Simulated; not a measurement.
# Al2Se2 monolayer in a perpendicular field

What dipole does a perpendicular field induce in the Al2Se2 monolayer, and does the gap follow? A positive field points along +c.

Program: an electronic-structure code. Level of theory: plane-wave DFT, PBE-D3(BJ), built-in PAW (set soft_1); PAW set soft_1. Results are calculated unless marked as measured.

Most raw output is cut from this account.

### 1. The starting structure

The cell holds 4 atoms: 2 Se and 2 Al. Cell: a = 3.806 Å, b = 3.806 Å, c = 40.040 Å, α = 90.0°, β = 90.0°, γ = 120.0°. Vacuum lies along c.

### 2. Relaxing the slab

The starting cell is a guess, so the in-plane lattice and the atoms are relaxed first, with the slab cut off from its images along the normal.

input.yaml reads:

```yaml
crystal:
  lattice:
    - [3.8064, 0.0, 0.0]
    - [-1.9032, 3.296439097, 0.0]
    - [0.0, 0.0, 40.04041475]
  atoms:
    - { symbol: Se, position: [0.3333333333, 0.6666666667, 0.4433021014] }
    - { symbol: Al, position: [0.0, 0.0, 0.4697805328] }
    - { symbol: Al, position: [0.0, 0.0, 0.5302194672] }
    - { symbol: Se, position: [0.3333333333, 0.6666666667, 0.5566978986] }
  periodic: [true, true, false]
kpoints:
  mp_grid: { grid: [12, 12, 1] }
hamiltonian:
  xc: pbe
  dispersion: d3bj
  pseudopotentials: { kind: paw, paw: { folder: soft_1 } }
scf:
  occupations: { method: fermi_dirac, width: 0.05 }
  convergence: { dr2_threshold: 1.0e-09 }
relax:
  f_tol: 0.004
  max_steps: 90
  cell: {}
output:
  write_potential: true
  write_density: true
  volumetric_format: npy
```

Started as:

```console
> dft run input.yaml --threads 2 --pin off --max-ram 3072MiB --backend cpu --events-out ev --progress --plain --runs-dir out
```

Run time: 64 s. Hardware: 2 threads of Arm Neoverse V1, shared host; peak memory 0.66 GiB.

Relaxation path:

| step | energy less that of the first step (eV) | largest force component (eV/Å) | volume (Å³) |
| --- | --- | --- | --- |
| 1 | 0.0000 | 0.6129 | 502.41 |
| 2 | -0.1421 | 0.3112 | 488.25 |
| 3 | -0.1491 | 0.0564 | 486.90 |
| 4 | -0.1503 | 0.0096 | 484.01 |
| 5 | -0.1503 | 0.0031 | 483.32 |
| 6* | -0.1500 | 0.0032 | 483.32 |

Relaxation steps marked * repeat the geometry before them on a plane-wave basis chosen anew for their cell, so energy and pressure can jump there.

Forces are held to the 12 operations that the run works with; a distortion that breaks them can't arise in this run.

| cell as run | before | after | change |
| --- | --- | --- | --- |
| a (Å) | 3.806 | 3.733 | -1.9 % |
| b (Å) | 3.806 | 3.733 | -1.9 % |

The atoms that moved most (Å, along periodic axes as changes of fractional coordinates times the final cell, across vacuum about the mean position):

| atom | dx | dy | dz | length |
| --- | --- | --- | --- | --- |
| Se4 | 0.000 | 0.000 | 0.187 | 0.187 |
| Se1 | 0.000 | 0.000 | -0.187 | 0.187 |
| Al2 | 0.000 | 0.000 | -0.072 | 0.072 |
| Al3 | 0.000 | 0.000 | 0.072 | 0.072 |

Final coordinates:

```xyz
4
Lattice="3.7334 0.0000 0.0000 -1.8667 3.2332 0.0000 0.0000 0.0000 40.0404" Properties=species:S:1:pos:R:3
Se    0.0000    2.1555   17.5635
Al    0.0000    0.0000   18.7378
Al    0.0000    0.0000   21.3026
Se    0.0000    2.1555   22.4769
```

This step gave:

| Quantity | Value |
| --- | --- |
| gap on the k-mesh | 2.049 eV |

The lattice constant a goes from 3.806 to 3.733 Å.

### 3. Single point, field 0

A sawtooth potential applies the field, turning back in the middle of the vacuum. With the dipole correction the typed value is the field outside the slab. The induced dipole is small, so the SCF threshold is tight.

The cell differs from the one that the last finished run ended in (c 40.040 → 22.913 Å).

input.yaml reads:

```yaml
crystal:
  lattice:
    - [3.7333694476, 0.0, 0.0]
    - [-1.8666847238, 3.2331927833, 0.0]
    - [0.0, 0.0, 22.9134526071]
  atoms:
    - { symbol: Se, position: [0.3333333333, 0.6666666667, 0.3927823604] }
    - { symbol: Al, position: [0.0, 0.0, 0.4440314936] }
    - { symbol: Al, position: [0.0, 0.0, 0.5559685064] }
    - { symbol: Se, position: [0.3333333333, 0.6666666667, 0.6072176396] }
kpoints:
  mp_grid: { grid: [12, 12, 1] }
  band_path:
    path: [[0, 0, 0], [0.5, 0, 0], [0.33333333, 0.33333333, 0], [0, 0, 0]]
    npoints: 16
hamiltonian:
  xc: pbe
  dispersion: d3bj
  pseudopotentials: { kind: paw, paw: { folder: soft_1 } }
scf:
  occupations: { method: fermi_dirac, width: 0.02585 }
  convergence: { dr2_threshold: 1.0e-10 }
efield:
  axis: 3
  dipole_correction: true
  ramp_position: 0.97
  ramp_width: 0.06
  amplitude: 0
output:
  dos: { projected: true, e_range: [-6, 5] }
  write_potential: true
  write_density: true
  volumetric_format: npy
  elf: true
```

It took 14 s on 2 threads; peak memory 0.5 GiB.

This step gave:

```yaml
dipole_along_the_normal: -6.75e-7 e·Å
gap_along_the_path: 2.044 eV
smallest_direct_gap_along_the_path: 2.676 eV
ionisation_energy_upper_face: 5.861 eV
electron_affinity_upper_face: 3.818 eV
gap_the_smaller_of_path_and_mesh: 2.044 eV
```

Running mean over a fixed 2.7 Å (it still follows the layers) of the planar mean; the ramp of the sawtooth is left out. Electron's electrostatic potential energy less the Fermi level against z:

| z (Å) | electron's electrostatic potential energy less the Fermi level (eV) |
| --- | --- |
| 3.5 | 4.82 |
| 4.0 | 4.82 |
| 4.5 | 4.82 |
| 5.0 | 4.82 |
| 5.5 | 4.81 |
| 6.0 | 4.78 |
| 6.5 | 4.63 |
| 7.0 | 4.01 |
| 7.5 | 2.75 |
| 8.0 | 1.20 |
| 8.5 | -0.786 |
| 9.0 | -2.24 |
| 9.5 | -3.21 |
| 10.0 | -2.91 |
| 10.5 | -2.11 |
| 11.0 | -1.36 |
| 11.5 | -1.01 |
| 12.0 | -1.48 |
| 12.5 | -2.24 |
| 13.0 | -3.04 |
| 13.5 | -3.11 |
| 14.0 | -2.01 |
| 14.5 | -0.468 |
| 15.0 | 1.51 |
| 15.5 | 2.98 |
| 16.0 | 4.18 |
| 16.5 | 4.68 |
| 17.0 | 4.79 |
| 17.5 | 4.81 |
| 18.0 | 4.82 |
| 18.5 | 4.82 |
| 19.0 | 4.82 |
| 19.5 | 4.82 |

The density of states has structure finer than the step of the table below, so its rows give means over 0.2 eV, whole bins alone (the curve runs from -6 to 2.99 eV). Peaks (eV: height): -5.89: 3.81, -4.10: 12.1, -3.27: 6.50, -2.72: 10.2, -1.92: 7.82, -1.07: 6.90, 1.31: 2.79.

Density of states against energy, zero at the Fermi level of the run, which the smearing sets inside the gap; means over each step:

| energy (eV) | density of states (states/eV a cell) |
| --- | --- |
| -5.8 | 1.67 |
| -5.6 | 0.866 |
| -5.4 | 0.605 |
| -5.2 | 0.551 |
| -5.0 | 0.487 |
| -4.8 | 0.671 |
| -4.6 | 1.00 |
| -4.4 | 1.38 |
| -4.2 | 3.95 |
| -4.0 | 4.29 |
| -3.8 | 1.81 |
| -3.6 | 1.75 |
| -3.4 | 3.21 |
| -3.2 | 5.31 |
| -3.0 | 3.73 |
| -2.8 | 5.65 |
| -2.6 | 4.71 |
| -2.4 | 1.74 |
| -2.2 | 1.51 |
| -2.0 | 2.72 |
| -1.8 | 2.81 |
| -1.6 | 1.33 |
| -1.4 | 1.26 |
| -1.2 | 2.15 |
| -1.0 | 1.32 |
| -0.8 | 0 |
| -0.6 | 0 |
| -0.4 | 0 |
| -0.2 | 0 |
| 0.0 | 0 |
| 0.2 | 0 |
| 0.4 | 0 |
| 0.6 | 0 |
| 0.8 | 0 |
| 1.0 | 0.367 |
| 1.2 | 2.20 |
| 1.4 | 2.02 |
| 1.6 | 1.11 |
| 1.8 | 0.921 |
| 2.0 | 0.697 |
| 2.2 | 0.949 |
| 2.4 | 1.43 |
| 2.6 | 1.73 |
| 2.8 | 1.74 |

Projected DOS per atom over height of the atomic layer and energy from the Fermi level. Layers: Se Al Al Se from below.

Ten even steps from '0' (0.00 states/eV) to '9' (1.80 states/eV), each cell a mean:
```
1331
1221
0110
1221
1221
0000
0000
0000
0000
1001
3223
3333
3113
8118
9229
8228
3113
7337
1001
1001
1001
2112
```
Columns: height of the atomic layer (Å) from 9 to 13.9 (not evenly spaced); rows upwards: energy from the Fermi level (eV) from -5.96 to 2.95.

Electronic bands along the path, in eV, zero at the Fermi level of the run, which the smearing sets inside the gap:

| point | band 16 | band 17 | band 18 | band 19 | band 20 | band 21 | band 22 | band 23 |
| --- | --- | --- | --- | --- | --- | --- | --- | --- |
| Γ | -1.74 | -1.67 | -1.67 | -1.22 | 1.96 | 2.64 | 4.12 | 4.12 |
| halfway | -3.30 | -2.40 | -2.30 | -1.09 | 1.93 | 2.87 | 4.07 | 4.24 |
| M | -2.90 | -2.78 | -2.73 | -2.02 | 1.00 | 2.13 | 2.91 | 3.23 |
| halfway | -3.80 | -3.35 | -2.60 | -1.95 | 1.32 | 2.90 | 3.41 | 3.88 |
| K | -4.67 | -3.14 | -2.49 | -1.99 | 1.03 | 3.21 | 3.27 | 4.27 |
| halfway | -3.18 | -3.05 | -2.87 | -1.11 | 2.33 | 3.44 | 3.67 | 4.46 |
| Γ | -1.74 | -1.67 | -1.67 | -1.22 | 1.96 | 2.64 | 4.12 | 4.12 |

Electrostatic potential energy in the ca plane at fractional y = 0.667, with atoms of Se within 0.2 Å of it. With pseudopotentials it is smooth inside the atoms' cores, unlike the true potential.

Values in eV, 6 rows by 16 columns, each cell a mean:
```
  4   4   4   4   4   4   3   1  -5  -2  -1  -5   0   3   4   4
  4   4   4   4   4   4   3   0  -4  -1  -1  -4  -1   3   4   4
  4   4   4   4   4   4   0 -12  -6   1   1  -4 -13  -2   4   4
  4   4   4   4   4   4  -5  -4 -10   2   2  -8  -3  -8   4   4
  4   4   4   4   4   4  -4  -9 -10   2   2  -7  -9  -7   4   4
  4   4   4   4   4   4   2  -8  -4   0   1  -3  -8   0   4   4
```
Columns run along c (16.0 Å, from fractional 0.07 to 0.77 of the cell; values clipped at the 3rd and 97th percentile), rows up along a (3.7 Å). Atoms in or near the plane, at fractional coordinates: Se at (0.39, 0.33), Se at (0.61, 0.33).

ELF in the ca plane at fractional y = 0.667, with atoms of Se within 0.2 Å of it. It is the smooth field of the valence electrons, not physical close to the nuclei.

Values, 6 rows by 16 columns, each cell a mean:
```
0.00 0.00 0.00 0.00 0.00 0.01 0.08 0.26 0.37 0.50 0.55 0.36 0.29 0.10 0.01 0.00
0.00 0.00 0.00 0.00 0.00 0.03 0.21 0.43 0.49 0.45 0.48 0.46 0.46 0.24 0.05 0.00
0.00 0.00 0.00 0.00 0.02 0.25 0.71 0.75 0.70 0.24 0.20 0.65 0.75 0.74 0.32 0.03
0.00 0.00 0.00 0.00 0.04 0.44 0.84 0.41 0.61 0.18 0.12 0.61 0.37 0.84 0.53 0.07
0.00 0.00 0.00 0.00 0.04 0.40 0.83 0.55 0.66 0.19 0.13 0.64 0.51 0.84 0.49 0.06
0.00 0.00 0.00 0.00 0.01 0.16 0.59 0.74 0.69 0.30 0.28 0.63 0.75 0.64 0.22 0.01
```
Columns run along c (16.0 Å, from fractional 0.07 to 0.77 of the cell), rows up along a (3.7 Å). Atoms in or near the plane, at fractional coordinates: Se at (0.39, 0.33), Se at (0.61, 0.33).

Valence density in the ca plane at fractional y = 0.667, with atoms of Se within 0.2 Å of it. It is the smooth field of the valence electrons, not physical close to the nuclei.

Values in e/Å³, 6 rows by 16 columns, each cell a mean:
```
 0  0  0  0  0  0  0  0  0  0  0  0  0  0  0  0
 0  0  0  0  0  0  0  0  0  0  0  0  0  0  0  0
 0  0  0  0  0  0  0  1  0  0  0  0  1  0  0  0
 0  0  0  0  0  0  0 17  2  0  0  1 18  1  0  0
 0  0  0  0  0  0  0  9  1  0  0  1  9  1  0  0
 0  0  0  0  0  0  0  0  0  0  0  0  1  0  0  0
```
Columns run along c (16.0 Å, from fractional 0.07 to 0.77 of the cell), rows up along a (3.7 Å). Atoms in or near the plane, at fractional coordinates: Se at (0.39, 0.33), Se at (0.61, 0.33).

The gap is 2.04 eV, with the valence edge 5.86 eV and the conduction edge 3.82 eV under the upper vacuum level.

### 4. Atoms held, field 0.1 V/Å

input.yaml, as its differences from that of step 3:

```diff
@@ -25,7 +25,6 @@
   dipole_correction: true
-  ramp_position: 0.97
-  ramp_width: 0.06
-  amplitude: 0
+  ramp_position: 0.952
+  ramp_width: 0.096
+  amplitude: 0.1
 output:
-  dos: { projected: true, e_range: [-6, 5] }
   write_potential: true
@@ -33,2 +32 @@
   volumetric_format: npy
-  elf: true
```

Elapsed: 15 s, on 2 threads; peak memory 0.45 GiB.

The dipole is 0.0450 e·Å, and the gap 2.043 eV.

### 5. Single point, field -0.1 V/Å

input.yaml, as its differences from that of step 4:

```diff
@@ -27,3 +27,3 @@
   ramp_width: 0.096
-  amplitude: 0.1
+  amplitude: -0.1
 output:
```

It took 15 s on 2 threads; peak memory 0.45 GiB; 29 s of CPU time.

The dipole is -0.0450 e·Å, and the gap 2.043 eV.

### 6. Response, atoms held

This step: plane-wave DFT, PBE-D3(BJ), built-in PAW (set soft_1); response to a field along the normal, atoms held; PAW set soft_1.

The dipoles give the slope, and the difference of two potentials shows where the field is screened.

This step gave:

```
equivalent conductor thickness p/(ε₀AE) : 6.749 Å
distance between the outer atoms        : 4.913 Å
```

The dipole of the cell by applied field:

| applied field (V/Å) | dipole of the cell (e·Å) |
| --- | --- |
| -0.1000 | -0.0450 |
| 0.0000 | -6.8e-7 |
| 0.1000 | 0.0450 |

Local field over the applied field, running mean. From the potentials at -0.1 and 0.1 V/Å; running mean over 2.5 Å. Table of local field over applied field by z:

| z (Å) | local field over applied field |
| --- | --- |
| 4.5 | 0.998 |
| 5.0 | 0.995 |
| 5.5 | 0.986 |
| 6.0 | 0.963 |
| 6.5 | 0.906 |
| 7.0 | 0.793 |
| 7.5 | 0.631 |
| 8.0 | 0.452 |
| 8.5 | 0.280 |
| 9.0 | 0.153 |
| 9.5 | 0.103 |
| 10.0 | 0.0979 |
| 10.5 | 0.107 |
| 11.0 | 0.136 |
| 11.5 | 0.154 |
| 12.0 | 0.130 |
| 12.5 | 0.104 |
| 13.0 | 0.0977 |
| 13.5 | 0.107 |
| 14.0 | 0.170 |
| 14.5 | 0.308 |
| 15.0 | 0.483 |
| 15.5 | 0.661 |
| 16.0 | 0.817 |
| 16.5 | 0.919 |
| 17.0 | 0.969 |
| 17.5 | 0.989 |
| 18.0 | 0.996 |
| 18.5 | 0.999 |

Electrons, planar mean, per unit field. Table of induced electron density by z:

| z (Å) | induced electron density (e/Å³ per V/Å) |
| --- | --- |
| 4.5 | 6.6e-6 |
| 5.0 | 2.0e-5 |
| 5.5 | 6.1e-5 |
| 6.0 | 1.8e-4 |
| 6.5 | 4.8e-4 |
| 7.0 | 0.00119 |
| 7.5 | 0.00256 |
| 8.0 | 0.00360 |
| 8.5 | 0.00186 |
| 9.0 | 7.7e-4 |
| 9.5 | 1.8e-4 |
| 10.0 | -0.00151 |
| 10.5 | -4.8e-4 |
| 11.0 | 9.7e-4 |
| 11.5 | -1.3e-4 |
| 12.0 | -9.2e-4 |
| 12.5 | 8.4e-4 |
| 13.0 | 0.00133 |
| 13.5 | -3.7e-4 |
| 14.0 | -8.9e-4 |
| 14.5 | -0.00227 |
| 15.0 | -0.00357 |
| 15.5 | -0.00229 |
| 16.0 | -0.00103 |
| 16.5 | -4.0e-4 |
| 17.0 | -1.5e-4 |
| 17.5 | -5.1e-5 |
| 18.0 | -1.7e-5 |
| 18.5 | -5.4e-6 |

The smaller of the gaps on the path and on the k-mesh, counted as 0 under 0.03 eV. The gap stays at 2.04 eV for applied field from -0.1 to 0.1 V/Å.

By hand: between -0.1 and 0.1 V/Å the dipole changes by 0.09004 e·Å, a slope of 0.4502 e·Å²/V. A perfect conductor of thickness t has p = ε₀AEt, so t = 180.95 × 0.4502 / 12.071 = 6.75 Å (e/ε₀ = 180.95 V·Å, A in Å²).

The induced dipole is that of a conductor 6.75 Å thick.

### 7. What came out

```json
{
 "gap without field": "2.04 eV",
 "ionisation energy, upper face": "5.86 eV",
 "electron affinity, upper face": "3.82 eV",
 "equivalent conductor thickness, atoms held": "6.75 Å"
}
```

In words: The induced dipole equals that of a perfect conductor 6.75 Å thick, while the outer atoms lie 4.91 Å apart; an out-of-plane ε follows only once a thickness t is chosen, by 1 − 1/ε = 6.75 Å / t. The gap stays within 0.01 eV of 2.04 eV over the fields run, up to 0.1 V/Å in size. Semilocal functionals give gaps that are too small, and excitons are not included. Spin-orbit coupling is left out.

[Logs are printed without paths, hosts, clocks, repeated set-up lines and the standing remarks that a program may print on its own settings, such as how far it seeks lower states.]

[Hosts, paths, dates, database ids (printed as entryN), source tags and the programs' standing remarks are cut or masked in the printed files.]

[Maps of the electrostatic potential energy from the program leave out the sawtooth potential of an applied field or a dipole correction, so their vacuum need not be flat; planar profiles and work functions include it.]

[The density of states shown here was stored with 400 of the rows of the run's finer table, so its peaks can read low, often by over a quarter, or be missed, and its means over a window can be off by a tenth or more.]
